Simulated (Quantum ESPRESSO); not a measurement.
## Se in CaS: quadrupolar couplings

Host, cell and atoms relaxed with PBE and no dispersion term (field gradients by a PBE PAW density (pw.x of a modified build of Quantum ESPRESSO, JTH datasets) with the all-electron reconstruction of Petrilli and co-workers, 20 Ha, k-mesh 4×4×4 through Γ):

```csv
site,site symmetry,Vzz (a.u.),η_Q,∣C_Q∣ (MHz)
"Ca (atoms 1, 3, 5, 7)",m-3m,0,–,0 (⁴³Ca)
"S (atoms 2, 4, 6, 8)",m-3m,0,–,0 (³³S)
```

Its cell: a = 5.7063 Å, b = 5.7063 Å, c = 5.7063 Å, α = 90.00°, β = 90.00°, γ = 90.00°.

Changed cell (atom 2 is the new one; 20 Ha, k-mesh 4×4×4 through Γ):

```xyz
8
Lattice="5.7715 0.0000 0.0000 0.0000 5.7715 0.0000 0.0000 0.0000 5.7715" Properties=species:S:1:pos:R:3 pbc="T T T"
Ca     0.0000     0.0000     0.0000
Se     2.8857     0.0000     0.0000
Ca     0.0000     2.8857     2.8857
S      2.8857     2.8857     2.8857
Ca     2.8857     0.0000     2.8857
S      0.0000     0.0000     2.8857
Ca     2.8857     2.8857     0.0000
S      0.0000     2.8857     0.0000
```
The cell was made here from a computed Materials Project entry: one of 4 S replaced by Se, cell and atoms relaxed (PBE without dispersion, pw.x of Quantum ESPRESSO, symmetry kept). The parent is CaS in Fm-3m; whether this form has been observed was not checked. The swapped cell is a model, not a known phase. Stability against distortions was not tested.

Quadrupole moments taken as inputs (sizes, barn, from the tables of PySCF and pymatgen): ⁴³Ca 0.0408, ³³S 0.0678.

Principal values are ordered |Vxx| ≤ |Vyy| ≤ |Vzz|, η = (Vxx − Vyy)/Vzz, and C_Q = eQVzz/h is given by its size. Cores are frozen. Ca had no test against all-electron runs. The structure is static (0 K, no zero-point motion).

Task: What do the sites of the changed cell show?

Result: 
| site | distance to atom 2 (Å) | Vzz (a.u.) | η_Q | ∣C_Q∣ (MHz) |
|---|---|---|---|---|
| Ca1 (atoms 1, 5, 7) | 2.89 | -0.038 | 0.00 | 0.36 |
| Se (atom 2) | – | 0 | – | – |
| Ca2 (atom 3) | 5.00 | 0 | – | 0 |
| S (atoms 4, 6, 8) | 4.08 | under 0.02 | – | under 0.32 |
The swap repeats in every cell, so this is an ordered compound and not a dilute impurity.
